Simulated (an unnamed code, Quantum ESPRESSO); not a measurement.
# 1T-SnTe2, 1 layer: biaxial strain by an ASE script, part 2 of 3

How do the band edges of 1T-SnTe2, 1 layer move against the vacuum when the sheet is stretched?

Quantum ESPRESSO 7.5; plane-wave DFT, PBE, GBRV ultrasoft pseudopotentials; geometry by the unnamed code with PAW datasets.

So far: Starting point; Geometry from the unnamed code.

## 3. The script

Under ESM bc1 levels count from the vacuum, or from the mean of the two vacuum levels where the sheet has a dipole, so band edges at unlike strains can be compared.

Level of this step: plane-wave DFT, PBE, GBRV ultrasoft pseudopotentials (Quantum ESPRESSO 7.5).

run.py

```python
import json
import numpy as np
from ase import Atoms
from ase.calculators.espresso import Espresso, EspressoProfile

profile = EspressoProfile(command='mpirun -n 4 pw.x -nk 4', pseudo_dir='../pseudo')
pseudopotentials = {'Sn': 'sn_pbe_v1.4.uspp.F.UPF', 'Te': 'te_pbe_v1.uspp.F.UPF'}
system = {'ecutwfc': 40, 'ecutrho': 200, 'occupations': 'smearing', 'smearing': 'fd', 'degauss': 0.002}


def calculator(name, kpts, **extra):
    data = dict(control=dict(tprnfor=True, verbosity='high', disk_io='none'),
                system=system | extra,
                electrons=dict(conv_thr=1e-09, mixing_beta=0.4, mixing_mode='plain',
                               electron_maxstep=100))
    return Espresso(profile=profile, directory=name, pseudopotentials=pseudopotentials, kpts=kpts, input_data=data)


def centre(atoms):
    z = atoms.positions[:, 2]
    atoms.positions[:, 2] -= (z.max() + z.min()) / 2  # ESM wants the slab about z = 0
    return atoms

sheet = Atoms(
    ['Te', 'Sn', 'Te'],
    scaled_positions=[
        [0.6666666667, 0.3333333333, 0.4009169502],
        [0.0000000000, 0.0000000000, 0.5000000339],
        [0.3333333333, 0.6666666667, 0.5990830159]],
    cell=[
        [4.130312583928, 0.000000000000, 0.000000000000],
        [-2.065156291964, 3.576955623252, 0.000000000000],
        [0.000000000000, 0.000000000000, 18.002346102700]],
    pbc=True)

rows = []
for strain in [-0.03, -0.015, 0.0, 0.015, 0.03]:
    atoms = sheet.copy()
    atoms.set_cell(sheet.cell.array * [[1 + strain], [1 + strain], [1]], scale_atoms=True)
    atoms = centre(atoms)
    atoms.calc = calculator(f's{strain:+.3f}', (12, 12, 1), assume_isolated='esm', esm_bc='bc1', nbnd=17)
    energy = atoms.get_potential_energy()
    levels = np.array([atoms.calc.get_eigenvalues(kpt=i) for i in range(len(atoms.calc.get_ibz_k_points()))])
    top, bottom = levels[:, 12].max(), levels[:, 13].min()
    direct = (levels[:, 13] - levels[:, 12]).min()
    rows.append([strain, energy, top, bottom, direct])
    print(f'strain {strain:+.3f}: E = {energy:.5f} eV, valence top {top:.3f}, conduction bottom {bottom:.3f}, '
          f'gap {bottom - top:.3f}, least direct gap {direct:.3f} eV')

x, energy, top, bottom, direct = np.array(rows).T
area = np.linalg.norm(np.cross(*sheet.cell[:2]))
stiffness = np.polyfit(x, energy, 2)[0] / area * 16.0218  # C11 + C12, heights clamped
print(f'valence and conduction edges move by {np.polyfit(x, top, 1)[0]:.2f} and {np.polyfit(x, bottom, 1)[0]:.2f} eV per unit biaxial strain')
print(f'C11 + C12 with clamped heights: {stiffness:.1f} N/m')
json.dump(dict(rows=rows, stiffness=stiffness), open('result.json', 'w'))
```

Started as:

```sh
> OMP_NUM_THREADS=1 python run.py
```

Output:

```text
strain -0.030: E = -2887.79102 eV, valence top -4.832, conduction bottom -5.153, gap -0.321, least direct gap 0.248 eV
strain -0.015: E = -2887.83831 eV, valence top -4.977, conduction bottom -5.231, gap -0.254, least direct gap 0.250 eV
strain +0.000: E = -2887.85176 eV, valence top -5.108, conduction bottom -5.303, gap -0.196, least direct gap 0.250 eV
strain +0.015: E = -2887.83573 eV, valence top -5.224, conduction bottom -5.369, gap -0.145, least direct gap 0.246 eV
strain +0.030: E = -2887.79421 eV, valence top -5.326, conduction bottom -5.427, gap -0.100, least direct gap 0.241 eV
valence and conduction edges move by -8.23 and -4.57 eV per unit biaxial strain
C11 + C12 with clamped heights: 71.3 N/m
```

The input that ASE wrote for the first run, and its log:

```
&CONTROL
   verbosity        = 'high'
   tprnfor          = .true.
   disk_io          = 'none'
   pseudo_dir       = '../pseudo'
/
&SYSTEM
   nbnd             = 17
   ecutwfc          = 40
   ecutrho          = 200
   occupations      = 'smearing'
   degauss          = 0.002
   smearing         = 'fd'
   assume_isolated  = 'esm'
   esm_bc           = 'bc1'
   ntyp             = 2
   nat              = 3
   ibrav            = 0
/
&ELECTRONS
   electron_maxstep = 100
   conv_thr         = 1e-09
   mixing_mode      = 'plain'
   mixing_beta      = 0.4
/
&IONS
/
&CELL
/
&FCP
/
&RISM
/
ATOMIC_SPECIES
Te 127.6 te_pbe_v1.uspp.F.UPF
Sn 118.71 sn_pbe_v1.4.uspp.F.UPF

K_POINTS automatic
12 12 1  0 0 0

CELL_PARAMETERS angstrom
4.00640320641016 0.00000000000000 0.00000000000000
-2.00320160320508 3.46964695455444 0.00000000000000
0.00000000000000 0.00000000000000 18.00234610270000

ATOMIC_POSITIONS angstrom
Te 2.0032016034 1.1565489847 -1.7837270503  
Sn 0.0000000000 0.0000000000 0.0000009154  
Te -0.0000000002 2.3130979698 1.7837270503
```

```text
Program PWSCF v.7.5 starts
[citation notice left out]

     Parallel version (MPI & OpenMP), running on       4 processor cores
     Number of MPI processes:                 4
     Threads/MPI process:                     1

     MPI processes distributed on     1 nodes
[... 1 line left out ...]

Warning: card &CELL ignored
Warning: card &FCP ignored
Warning: card &RISM ignored

     Current dimensions of program PWSCF are:
     Max number of different atomic species (ntypx) = 10
     Max number of k-points (npk) =  40000
     Max angular momentum in pseudopotentials (lmaxx) =  4
     Message from routine setup:
     using ibrav=0 with symmetry is DISCOURAGED, use correct ibrav instead

     K-points division:     npool     =       4
     Subspace diagonalization in iterative solution of the eigenvalue problem:
     a serial algorithm will be used

     G-vector sticks info
     --------------------
     sticks:   dense  smooth     PW     G-vecs:    dense   smooth      PW
     Sum         793     637    187                80553    57785    9285

     Using Slab Decomposition

     bravais-lattice index     =            0
     lattice parameter (alat)  =       7.5710  a.u.
     unit-cell volume          =    1688.7511 (a.u.)^3
     number of atoms/cell      =            3
     number of atomic types    =            2
     number of electrons       =        26.00
     number of Kohn-Sham states=           17
     kinetic-energy cutoff     =      40.0000  Ry
     charge density cutoff     =     200.0000  Ry
     scf convergence threshold =      1.0E-09
     mixing beta               =       0.4000
     number of iterations used =            8  plain     mixing
     Exchange-correlation=  SLA  PW   PBX  PBC
                           (   1   4   3   4   0   0   0)

     Effective Screening Medium Method
     =================================
     Boundary Conditions: Vacuum-Slab-Vacuum
     total charge in unit cell        =   0.0000
     grid points for fit at edges     =        4

[... 10 lines left out ...]
     PseudoPot. # 1 for Te read from file:
     ../pseudo/te_pbe_v1.uspp.F.UPF
     Pseudo is Ultrasoft + core correction, Zval =  6.0
     Generated by new atomic code, or converted to UPF format
     Using radial grid of  891 points,  5 beta functions with:
                l(1) =   0
                l(2) =   0
                l(3) =   1
                l(4) =   1
                l(5) =   2
     Q(r) pseudized with  6 coefficients,  rinner =    1.800   1.800   1.800
                                                       1.800   1.800

     PseudoPot. # 2 for Sn read from file:
     ../pseudo/sn_pbe_v1.4.uspp.F.UPF
     Pseudo is Ultrasoft + core correction, Zval = 14.0
     Generated by new atomic code, or converted to UPF format
     Using radial grid of  891 points,  6 beta functions with:
                l(1) =   0
                l(2) =   0
[... 450 lines left out ...]

          k = 0.0000 0.0000 0.0000 (  7275 PWs)   bands (ev):

   -26.5258 -26.5258 -26.4889 -26.4883 -26.4883 -17.5111 -16.1155 -10.9597
    -6.7841  -5.3725  -5.3725  -4.8805  -4.8805  -3.8051  -2.0927  -1.5291
    -1.5288

     occupation numbers
     1.0000   1.0000   1.0000   1.0000   1.0000   1.0000   1.0000   1.0000
     1.0000   1.0000   1.0000   0.4445   0.4445   0.0000   0.0000   0.0000
     0.0000

[... 144 lines left out ...]

     the Fermi energy is    -4.8866 ev

!    total energy              =    -212.24874379 Ry
     estimated scf accuracy    <          7.8E-10 Ry
     smearing contrib. (-TS)   =      -0.00026700 Ry
     internal energy E=F+TS    =    -212.24847679 Ry

     The total energy is F=E-TS. E is the sum of the following terms:
     one-electron contribution =     430.77139400 Ry
     hartree contribution      =    -212.29984492 Ry
     xc contribution           =     -71.92501819 Ry
     ewald contribution        =    -358.79500769 Ry

     convergence has been achieved in  15 iterations

     negative rho (up, down):  3.894E-05 0.000E+00

     Forces acting on atoms (cartesian axes, Ry/au):

     atom    1 type  1   force =     0.00000000    0.00000000   -0.01262756
     atom    2 type  2   force =     0.00000000    0.00000000    0.00000000
     atom    3 type  1   force =     0.00000000    0.00000000    0.01262756
     The non-local contrib.  to forces
     atom    1 type  1   force =     0.00000000    0.00000000   -0.07462186
     atom    2 type  2   force =     0.00000000    0.00000000    0.00000000
     atom    3 type  1   force =     0.00000000    0.00000000    0.07462186
     The ionic contribution  to forces
     atom    1 type  1   force =    -0.00000000    0.00000000  -28.17046993
     atom    2 type  2   force =    -0.00000000   -0.00000000    0.00000644
     atom    3 type  1   force =     0.00000000   -0.00000000   28.17046349
     The local contribution  to forces
     atom    1 type  1   force =    -0.00000000    0.00000000   28.25193600
     atom    2 type  2   force =     0.00000000    0.00000000   -0.00018120
     atom    3 type  1   force =     0.00000000   -0.00000000  -28.25193673
     The core correction contribution to forces
     atom    1 type  1   force =     0.00000000   -0.00000000   -0.01947730
     atom    2 type  2   force =     0.00000000    0.00000000   -0.00001432
     atom    3 type  1   force =    -0.00000000    0.00000000    0.01947730
     The Hubbard contrib.    to forces
     atom    1 type  1   force =     0.00000000    0.00000000    0.00000000
     atom    2 type  2   force =     0.00000000    0.00000000    0.00000000
     atom    3 type  1   force =     0.00000000    0.00000000    0.00000000
     The SCF correction term to forces
     atom    1 type  1   force =    -0.00000000   -0.00000000    0.00000195
     atom    2 type  2   force =     0.00000000    0.00000000   -0.00000000
     atom    3 type  1   force =    -0.00000000   -0.00000000   -0.00000195

     Total force =     0.017858     Total SCF correction =     0.000003
     Message from routine punch:
     Nothing written, as per user request (disk_io='none')

[... 1 line left out ...]

[... 1 line left out ...]

[... 1 line left out ...]

[... 3 lines left out ...]

[... 1 line left out ...]

[... 2 lines left out ...]

[... 1 line left out ...]

[... 1 line left out ...]

=------------------------------------------------------------------------------=
   JOB DONE.
=------------------------------------------------------------------------------=
```

Numbers from this step:

| Item | Value |
| --- | --- |
| biaxial stiffness | 71.30 N/m |

Table of band edge from the vacuum level by biaxial strain:

```tsv
biaxial strain (%)	valence top (eV)	conduction bottom (eV)
-3.00	-4.83	-5.15
-1.50	-4.98	-5.23
0.00	-5.11	-5.30
1.50	-5.22	-5.37
3.00	-5.33	-5.43
```

Gap against biaxial strain:

```tsv
biaxial strain (%)	on the mesh (eV)	least direct (eV)
-3.00	-0.321	0.248
-1.50	-0.254	0.250
0.00	-0.196	0.249
1.50	-0.145	0.246
3.00	-0.100	0.241
```

Energy over the lowest against biaxial strain:

```tsv
biaxial strain (%)	energy over the lowest (meV)
-3.00	60.7
-1.50	13.4
0.00	0
1.50	16.0
3.00	57.5
```

## 4. Running the series: PBE, SG15 norm-conserving

Level of this step: plane-wave DFT, PBE, SG15 norm-conserving pseudopotentials (Quantum ESPRESSO 7.5).

run.py, as its differences from the input of step 3:

```diff
@@ -6,4 +6,4 @@
 profile = EspressoProfile(command='mpirun -n 4 pw.x -nk 4', pseudo_dir='../pseudo')
-pseudopotentials = {'Sn': 'sn_pbe_v1.4.uspp.F.UPF', 'Te': 'te_pbe_v1.uspp.F.UPF'}
-system = {'ecutwfc': 40, 'ecutrho': 200, 'occupations': 'smearing', 'smearing': 'fd', 'degauss': 0.002}
+pseudopotentials = {'Sn': 'Sn_ONCV_PBE-1.2.upf', 'Te': 'Te_ONCV_PBE-1.2.upf'}
+system = {'ecutwfc': 60, 'ecutrho': 240, 'occupations': 'smearing', 'smearing': 'fd', 'degauss': 0.002}
 
@@ -40,7 +40,7 @@
     atoms = centre(atoms)
-    atoms.calc = calculator(f's{strain:+.3f}', (12, 12, 1), assume_isolated='esm', esm_bc='bc1', nbnd=17)
+    atoms.calc = calculator(f's{strain:+.3f}', (12, 12, 1), assume_isolated='esm', esm_bc='bc1', nbnd=27)
     energy = atoms.get_potential_energy()
     levels = np.array([atoms.calc.get_eigenvalues(kpt=i) for i in range(len(atoms.calc.get_ibz_k_points()))])
-    top, bottom = levels[:, 12].max(), levels[:, 13].min()
-    direct = (levels[:, 13] - levels[:, 12]).min()
+    top, bottom = levels[:, 22].max(), levels[:, 23].min()
+    direct = (levels[:, 23] - levels[:, 22]).min()
     rows.append([strain, energy, top, bottom, direct])
```

Started as:

```sh
> OMP_NUM_THREADS=1 python run.py
```

Output:

```text
strain -0.030: E = -6397.65730 eV, valence top -4.860, conduction bottom -5.176, gap -0.316, least direct gap 0.256 eV
strain -0.015: E = -6397.70739 eV, valence top -5.003, conduction bottom -5.253, gap -0.250, least direct gap 0.257 eV
strain +0.000: E = -6397.72357 eV, valence top -5.132, conduction bottom -5.325, gap -0.192, least direct gap 0.255 eV
strain +0.015: E = -6397.71024 eV, valence top -5.246, conduction bottom -5.388, gap -0.142, least direct gap 0.251 eV
strain +0.030: E = -6397.67135 eV, valence top -5.347, conduction bottom -5.446, gap -0.099, least direct gap 0.245 eV
valence and conduction edges move by -8.11 and -4.50 eV per unit biaxial strain
C11 + C12 with clamped heights: 71.4 N/m
```

Numbers from this step:

* biaxial stiffness: 71.43 N/m

The band edge from the vacuum level by biaxial strain:

```tsv
biaxial strain (%)	valence top (eV)	conduction bottom (eV)
-3.00	-4.86	-5.18
-1.50	-5.00	-5.25
0.00	-5.13	-5.32
1.50	-5.25	-5.39
3.00	-5.35	-5.45
```

Gap against biaxial strain:

```tsv
biaxial strain (%)	on the mesh (eV)	least direct (eV)
-3.00	-0.316	0.257
-1.50	-0.250	0.257
0.00	-0.193	0.255
1.50	-0.142	0.251
3.00	-0.0987	0.244
```

The energy over the lowest by biaxial strain:

```tsv
biaxial strain (%)	energy over the lowest (meV)
-3.00	66.3
-1.50	16.2
0.00	0
1.50	13.3
3.00	52.2
```

(Part 2 of 3 ends here.)

[Logs are printed without paths, hosts, clocks, repeated set-up lines and the standing remarks that a program may print on its own settings, such as how far it seeks lower states.]

[Hosts, paths, dates, database ids (printed as entryN), source tags and the programs' standing remarks are cut or masked in the printed files.]

[Maps of the electrostatic potential energy from the unnamed code leave out the sawtooth potential of an applied field or a dipole correction, so their vacuum need not be flat; planar profiles and work functions include it.]
